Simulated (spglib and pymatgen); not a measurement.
Space group Immm (No. 71); a = 3.593 Å, b = 5.272 Å, c = 12.864 Å, α = β = γ = 90.00°

| atom | site | symmetry | x | y | z |
|---|---|---|---|---|---|
| Ti | 4i | mm2 | 0.0000 | 0.0000 | 0.1176 |
| Te | 4j | mm2 | 0.0000 | 0.5000 | 0.2107 |
| As | 4h | m2m | 0.0000 | 0.2461 | 0.5000 |

### Question
Describe the stacking of atomic layers parallel to (100) and the surface mesh of an ideal cut.

### Answer
Surface mesh 5.272 Å × 12.864 Å, angle 90.0°, area 67.82 Å². The stacking repeats (up to a lateral shift) every 1.797 Å. Layers (atoms within 0.1 Å grouped), per mesh:

```
layer  height (Å)        atoms  gap to next (Å)
-----  ----------  -----------  ---------------
1            0.00  As2 Te2 Ti2             1.80
```

Structure: Materials Project mp-11113, relaxed with DFT. By spglib and pymatgen, symprec 0.01 Å.
